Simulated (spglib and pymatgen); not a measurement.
**Be₂W: one structure**

```
CELL_PARAMETERS angstrom
      4.44409     0.00000     0.00000
     -2.22205     3.84869     0.00000
      0.00000     0.00000     7.30722
ATOMIC_POSITIONS crystal
  Be 0.00000 0.00000 0.00000
  Be 0.00000 0.00000 0.50000
  Be 0.82991 0.65983 0.25000
  Be 0.17009 0.34017 0.75000
  Be 0.17009 0.82991 0.75000
  Be 0.82991 0.17009 0.25000
  Be 0.34017 0.17009 0.25000
  Be 0.65983 0.82991 0.75000
  W  0.33333 0.66667 0.06327
  W  0.66667 0.33333 0.93673
  W  0.66667 0.33333 0.56327
  W  0.33333 0.66667 0.43673
```

Q: Give the reciprocal lattice vectors (with 2π) and the volume of the Brillouin zone.

A: rows in 1/Å:
```
1.4138  0.8163  0.0000
0.0000  1.6325  0.0000
0.0000  0.0000  0.8599
```

Zone volume 1.985 Å⁻³.

Q: Reduce the Γ-centred 11×11×6 Monkhorst–Pack mesh by symmetry and time reversal: how many points are left?

A: 64 of 726.

The structure is the DFT-relaxed one (GGA, GGA+U or r2SCAN) of Materials Project entry mp-11282. By spglib and pymatgen, symprec 0.01 Å.
